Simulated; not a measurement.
Habitual settings against a tight run: P₂W (P1, 6 atoms in the cell)

Self-consistent single point.

```
P2W
1.0
    4.23904    -1.59526     0.00000
    4.23904     1.59526     0.00000
   -3.66434     0.00000     6.52271
P W
4 2
Direct
  0.14634   0.14004   0.02559
  0.85951   0.85952   0.97625
  0.39191   0.40501   0.59693
  0.60253   0.59466   0.39809
  0.84098   0.84489   0.29616
  0.15873   0.15588   0.70698
```

Method of the run: PBEsol, PAW files made with PBE (plane waves).

Base settings: basis.ecutwfc = 30.9 Ry; kpoints.mp_grid.grid = 8 8 4; kpoints.mp_grid.shift = 0.5 0.5 0.5; hamiltonian.xc = pbesol; hamiltonian.pseudopotentials = {kind: paw} (the program's default PAW files); scf.occupations.method = cold; scf.occupations.width = 0.0037 Ry.

Tight run (finer mesh or higher cutoff; not a proven limit): basis.ecutwfc: 30.9 Ry → 43.4 Ry; kpoints.mp_grid.grid: 8 8 4 → 11 11 6; scf.convergence.dr2_threshold: default (1e-07 eV) → 1e-09 eV. It gave Fermi level (on the code's own zero) 15.39 eV; pressure -3.04 GPa; largest force (vector length) 0.632 eV/Å.

Quick runs, as changes from the base:
- A: the base itself
- B: basis.ecutwfc: 30.9 Ry → 24.6 Ry; kpoints.mp_grid.grid: 8 8 4 → 6 6 6; scf.occupations.method: cold → methfessel_paxton; scf.occupations.width: 0.0037 Ry → 0.01 Ry
- C: basis.ecutwfc: 30.9 Ry → 24.6 Ry; kpoints.mp_grid.grid: 8 8 4 → 2 2 2; hamiltonian.xc: pbesol → lda [LDA (PW92)]
- D: basis.ecutwfc: 30.9 Ry → 18.4 Ry; kpoints.mp_grid.grid: 8 8 4 → 6 6 6; scf.occupations.method: cold → fermi_dirac; scf.occupations.width: 0.0037 Ry → 0.0367 Ry
- E: basis.ecutwfc: 30.9 Ry → 18.4 Ry; kpoints.mp_grid.grid: 8 8 4 → 3 3 3; scf.convergence.dr2_threshold: default (1e-07 eV) → 0.0001 eV
- F: kpoints.mp_grid.grid: 8 8 4 → 4 4 4

Energies are extrapolated to zero smearing width, which holds to low order in the width alone.

Dashes: energy of C, another energy zero.

† marks runs with another functional, U, potentials or spin treatment: their distance from the tight run is not a convergence error alone.

The count of work is k-points × plane waves × bands × iterations; it is no time. 

Pressures in the table are the program's without its Pulay estimate, at a fixed set of plane waves; the tight run's value above holds the estimate.

The starting cell comes from a database of computed structures (which also holds hypothetical and non-ambient phases and stackings), without a prior relaxation at this level. Its atoms were displaced at random from the sites of space group no. 12. Spin polarisation is off. In the base run, with a pressure of about -3 GPa the cell is away from its equilibrium volume at this level.

```csv
run,energy less tight (meV/atom),pressure less tight (GPa),largest miss in a force vector (eV/Å),count of work / tight
A,1.0,-0.03,0.050,0.19
B,7.6,-0.48,0.057,0.11
C†,–,-1.51,0.883,0.0033
D,181.8,-9.42,0.333,0.076
E,201.9,-11.59,0.192,0.0065
F,11.9,0.11,0.067,0.038
```

Among the runs at the tight run's level, the energy misses run from 1.0 to 201.9 meV/atom.

Keys are those of the program.
